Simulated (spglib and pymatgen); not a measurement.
**Cs2HgBr4: a form to analyse**

Data:

```xyz
28
Lattice="10.9226 0.0000 0.0000 0.0000 7.9422 0.0000 -8.0569 0.0000 14.5940" Properties=species:S:1:pos:R:3 pbc="T T T"
Cs     2.9071     2.0211     5.8659
Cs    -0.0414     5.9212     8.7281
Cs     3.9870     5.9922     1.4311
Cs    -1.1213     1.9501    13.1629
Cs    -0.5818     1.9562     2.3251
Cs     3.4475     5.9860    12.2688
Cs     7.4760     5.9274     4.9719
Cs    -4.6103     2.0149     9.6221
Hg    -5.5642     2.0396    13.9282
Hg     8.4299     5.9027     0.6658
Hg     4.4015     6.0107     7.9628
Hg    -1.5358     1.9315     6.6312
Br    -4.3316     7.8939    12.7786
Br     7.1973     0.0484     1.8153
Br     3.1688     3.9227     9.1123
Br    -0.3031     4.0195     5.4816
Br    -4.2843     4.0932    12.7917
Br     7.1500     3.8490     1.8022
Br     3.1216     0.1221     9.0992
Br    -0.2559     7.8201     5.4948
Br     3.0721     1.9802     1.9496
Br    -0.2064     5.9620    12.6443
Br     3.8221     5.9513     5.3474
Br    -0.9564     1.9909     9.2466
Br     2.7811     2.0520    13.2688
Br     0.0846     5.8903     1.3251
Br    -3.9439     6.0231     8.6221
Br     6.8096     1.9192     5.9718
```

Find the space group, the conventional cell and the occupied Wyckoff positions.

Monoclinic, point group 2/m, Pearson symbol mP28; the primitive cell holds 28 atoms. Sites, in one of the equivalent choices of origin:

Space group P2₁/c (No. 14); a = 10.9226 Å, b = 7.9422 Å, c = 16.6702 Å, α = 90.00°, β = 118.90°, γ = 90.00°

| atom | site | symmetry | x | y | z |
|---|---|---|---|---|---|
| Cs | 4e | 1 | 0.5626 | 0.2545 | 0.4019 |
| Cs | 4e | 1 | 0.0642 | 0.2463 | 0.1593 |
| Hg | 4e | 1 | 0.1946 | 0.2432 | 0.4544 |
| Br | 4e | 1 | 0.7507 | 0.0061 | 0.1244 |
| Br | 4e | 1 | 0.7457 | 0.4846 | 0.1235 |
| Br | 4e | 1 | 0.3798 | 0.2493 | 0.1336 |
| Br | 4e | 1 | 0.0747 | 0.7416 | 0.0908 |

The structure is the DFT-relaxed one (GGA, GGA+U or r2SCAN) of Materials Project entry mp-1183950. Worked out with spglib and pymatgen to 0.01 Å.
